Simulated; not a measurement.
H₂I₂Si, triplet, at the geometry of the source list (a higher spin typed on purpose: for a closed-shell molecule this is an excited state) (core potentials on I); PBE0/def2-SVP.

Input for the program:
Input for the program:
```yaml
crystal:
  periodic: [false, false, false]
  atoms:
    - {symbol: Si, position_ang: [-0.00390000, -0.26580000, 0.00550000]}
    - {symbol: I, position_ang: [2.01550000, 1.13410000, 0.00510000]}
    - {symbol: I, position_ang: [-1.98110000, 1.19200000, -0.05340000]}
    - {symbol: H, position_ang: [-0.03290000, -1.00430000, 1.25140000]}
    - {symbol: H, position_ang: [0.00240000, -1.05600000, -1.20860000]}
basis:
  gaussian:
    orbitals: def2-SVP
hamiltonian:
  xc: pbe0
magnetization: {spin_polarized: true, initial_magnetization: 2}
```

The log (banner, timings and long lists left out):

```
Functional definition: PBE0
937 factors; integrals over basis functions are off by at most 1.3e-3 eV
mean field evaluation 1: about -24103.4885 eV, gradient 6.6e0 eV
mean field evaluation 2: about -24103.6999 eV, gradient 5.3e0 eV
mean field evaluation 4: about -24103.9251 eV, gradient 2.3e-1 eV
mean field evaluation 8: about -24103.9511 eV, gradient 3.7e-2 eV
mean field evaluation 16: about -24103.9512 eV, gradient 4.8e-5 eV
mean field evaluation 32: about -24103.9054 eV, gradient 6.0e-1 eV
mean field -24103.95116475 eV, -885.8038670597 hartree, gradient 1.5e-5 eV, S^2 2.004576; 8 other end points of the search recorded, 0 dependent functions left out
reference -24103.95118740 eV, -885.8038678922 hartree; 34, 32 occupied and 46, 48 virtual orbitals, 937 factors
Total energy: -24103.95118740 eV, -885.8038678922 hartree
```
